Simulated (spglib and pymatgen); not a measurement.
Space group R-3, hexagonal axes (No. 148); a = b = 9.3138 Å, c = 11.4098 Å, α = β = 90.00°, γ = 120.00°

```csv
atom,site,symmetry,x,y,z
In,3a,-3.,0.0000,0.0000,0.0000
Mo,18f,1,0.0152,0.1754,0.3995
S,6c,3.,0.0000,0.0000,0.2400
S,18f,1,0.0119,0.3796,0.2519
```

Problem. List the strongest reflections for Cu Kα radiation (λ = 1.54184 Å).

Solution. Simulated powder pattern, Cu Kα, λ = 1.54184 Å (kinematic, ideal powder, no thermal factors, no anomalous dispersion; the 30 strongest lines at most, above 1 %, up to 2θ = 90°):

| 2θ (°) | d (Å) | I/Imax (%) | hkl |
|---|---|---|---|
| 13.44 | 6.586 | 100 | (1 0 -1 1) |
| 19.06 | 4.657 | 67 | (0 1 -1 2)+(1 1 -2 0) |
| 23.39 | 3.803 | 37 | (0003)+(0 2 -2 1) |
| 30.35 | 2.945 | 65 | (3 -1 -2 1)+(2 1 -3 1) |
| 33.32 | 2.689 | 58 | (3 -2 -1 2)+(1 2 -3 2) |
| 38.66 | 2.329 | 7.7 | (0 2 -2 4) |
| 38.67 | 2.328 | 4.8 | (2 2 -4 0) |
| 41.11 | 2.196 | 40 | (0 1 -1 5) |
| 41.12 | 2.195 | 57 | (4 -3 -1 1)+(0 3 -3 3) |
| 43.45 | 2.083 | 68 | (2 1 -3 4)+(3 1 -4 2) |
| 45.69 | 1.986 | 73 | (4 -2 -2 3)+(2 2 -4 3) |
| 47.83 | 1.902 | 11 | (0006) |
| 49.93 | 1.827 | 15 | (5 -2 -3 1)+(3 2 -5 1) |
| 51.95 | 1.760 | 37 | (5 -3 -2 2)+(1 3 -4 4) |
| 57.71 | 1.597 | 7.7 | (5 -4 -1 3)+(5 -1 -4 3) |
| 59.55 | 1.552 | 23 | (3 2 -5 4)+(5 -2 -3 4) |
| 63.12 | 1.473 | 16 | (4 -2 -2 6)+(2 2 -4 6) |
| 64.87 | 1.437 | 4.9 | (2 1 -3 7)+(3 -1 -2 7) |
| 69.98 | 1.344 | 19 | (6 0 -6 0)+(6 -4 -2 4) |
| 71.63 | 1.317 | 8.7 | (4 -3 -1 7)+(1 3 -4 7) |
| 71.64 | 1.317 | 6.3 | (5 0 -5 5) |
| 71.65 | 1.317 | 4.8 | (4 3 -7 1)+(7 -3 -4 1) |
| 73.28 | 1.292 | 5.1 | (3 -2 -1 8)+(1 2 -3 8) |
| 73.29 | 1.292 | 13 | (2 5 -7 0)+(7 -4 -3 2) |
| 78.15 | 1.223 | 18 | (1 5 -6 5)+(1 6 -7 1) |
| 86.07 | 1.130 | 4.7 | (5 -3 -2 8)+(2 3 -5 8) |
| 86.09 | 1.129 | 7.2 | (5 3 -8 2)+(1 6 -7 4) |
| 87.64 | 1.113 | 9.9 | (2 2 -4 9)+(4 -2 -2 9) |
| 87.66 | 1.113 | 7.8 | (4 4 -8 3)+(8 -4 -4 3) |
| 89.22 | 1.098 | 5.8 | (0 6 -6 6)+(6 0 -6 6) |

Structure: Materials Project mp-1104377, relaxed with DFT. Analysis: spglib and pymatgen, 0.01 Å.
